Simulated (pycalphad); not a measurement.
All values are pycalphad results on the COST 507 light-alloy database (1999) (1 atm), not direct measurements. The data set is of 1999 and partly superseded. Amounts are mole fractions of atoms.

### Question
Give the equilibrium state of Mg-2.16Cu-2.02Zn (at.%) at 750 K.

### Answer
```
T = 750.00 K, P = 101325 Pa, N = 1 mol of atoms
G = -32236 J/mol, H = 13101 J/mol, S = 60.45 J/(mol K)  (SER reference)
chemical potentials (J/mol): Mg -30866, Cu -61474, Zn -65971
phase             fraction      x(Mg)      x(Cu)      x(Zn)
HCP_A3              0.8061     0.9942   0.000274     0.0056
LIQUID              0.1939     0.8087     0.1103     0.0811
```

### Question
Give the equilibrium state of Mg-2.16Cu-2.02Zn (at.%) at 525 K.

### Answer
hcp, fraction 0.934, with <0.01 Cu, 0.18 Zn at.%; LAVES_C15, fraction 0.054, with 32.3 Cu, 34.3 Zn at.%; CUMG2, fraction 0.012, with 33.3 Cu, no Zn at.%.

Database names, with the compositions (at.%) that they take in these runs: LAVES_C15: Zn 32-36 Mg 33 Cu 30-34; CUMG2: Mg 67 Cu 33. HCP_A3 is hcp. An entry "none" or "no" means that the model of the phase leaves that element out.
